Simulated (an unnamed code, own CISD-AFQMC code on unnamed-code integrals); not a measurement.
HFSi, SMILES `F[SiH]` (excited triplet) (charge 0, multiplicity 3). This triplet is an excited state, 1.66 eV above the relaxed singlet at the level composite: frozen-core CCSD(T) with HF/cc-pV5Z and the correlation energy extrapolated as X^-3 from cc-pVQZ and cc-pV5Z, plus phaseless AFQMC minus CCSD(T) in cc-pVTZ // PBE0-D3(BJ)/def2-TZVP (unnamed code).

Cartesian coordinates (Å):
SMILES: [SiH]F
```xyz
3

F      1.3316    -0.2340     0.0000
Si    -0.0647     0.5598     0.0000
H     -1.2670    -0.3259     0.0000
```
Charge 0, spin multiplicity 3.

Frozen-core energies in cc-pVDZ from the unnamed code at a geometry from PBE0-D3(BJ)/def2-TZVP; the HF reference has <S^2> = 2.00 and the T1 diagnostic is 0.018.

```csv
level,energy (Ha)
HF,-388.91139
MP2,-389.16176
CCSD,-389.17717
```

Estimate the energies of CCSD(T), CCSDT, phaseless AFQMC, CISD trial (own CISD-AFQMC code on the unnamed code integrals; ±0.27 mHa) and CCSDT(Q), and give each level's difference from CCSDT(Q).


```csv
level,energy (Ha),difference from CCSDT(Q) (mHa)
MP2,-389.16176,21.31
CCSD,-389.17717,5.90
CCSD(T),-389.18193,1.15
CCSDT,-389.18255,0.52
"phaseless AFQMC, CISD trial (own CISD-AFQMC code on the unnamed code integrals; ±0.27 mHa)",-389.18255,0.53
CCSDT(Q),-389.18307,0.00
```
